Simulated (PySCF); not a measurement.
Gas-phase reaction: SiH4 + 3 N + 5 CH3 = H3SiCCH + 3 CH3NH2

Computed with PySCF (xtb for GFN2) and rigid-rotor harmonic-oscillator thermochemistry at 1 bar. † marks an energy on the PBE0/def2-TZVP geometry and frequencies; other levels use their own. MP2 freezes the core. Open shells (unrestricted): N (multiplicity 4), CH3 (multiplicity 2); the rest are closed-shell singlets. GFN2 has no spin-polarisation term. MP2 isn't extrapolated to the basis-set limit.

| level | ΔH°(298 K), kJ |
|---|---|
| GFN2-xTB | -3391 |
| HF/def2-TZVP† | … |
| MP2/def2-SVP† | … |
| PBE/def2-SVP | … |
| PBE0/def2-SVP† | … |
| LDA/def2-TZVP† | -2532 |
| ωB97M-V/def2-TZVP† | -2023 |
| ωB97X-V/def2-TZVP† | -2021 |

### Question
Fill in the missing entries.

### Answer

- HF/def2-TZVP†, ΔH°(298 K), kJ: -896
- MP2/def2-SVP†, ΔH°(298 K), kJ: -1884
- PBE/def2-SVP, ΔH°(298 K), kJ: -2139
- PBE0/def2-SVP†, ΔH°(298 K), kJ: -1995
